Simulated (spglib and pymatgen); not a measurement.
Space group F-43m (No. 216); a = b = c = 7.0120 Å, α = β = γ = 90.00°

```json
[
 {"atom": "Sc", "site": "4a", "symmetry": "-43m", "x": "0.0000", "y": "0.0000", "z": "0.0000"},
 {"atom": "In", "site": "4d", "symmetry": "-43m", "x": "0.7500", "y": "0.7500", "z": "0.7500"},
 {"atom": "Cu", "site": "16e", "symmetry": ".3m", "x": "0.1252", "y": "0.1252", "z": "0.3748"}
]
```

Problem. Describe the stacking of atomic layers parallel to (111) and the surface mesh of an ideal cut.

Solution. Surface mesh 4.958 Å × 4.958 Å, angle 120.0°, area 21.29 Å². The stacking repeats (up to a lateral shift) every 4.048 Å. Layers (atoms within 0.1 Å grouped), per mesh:

```tsv
layer	height (Å)	atoms	gap to next (Å)
1	0.00	Cu3	1.52
2	1.52	Sc	0.50
3	2.02	Cu	0.51
4	2.53	In	1.52
```

Structure: Materials Project mp-13240, relaxed with DFT. Analysis: spglib and pymatgen, 0.01 Å.
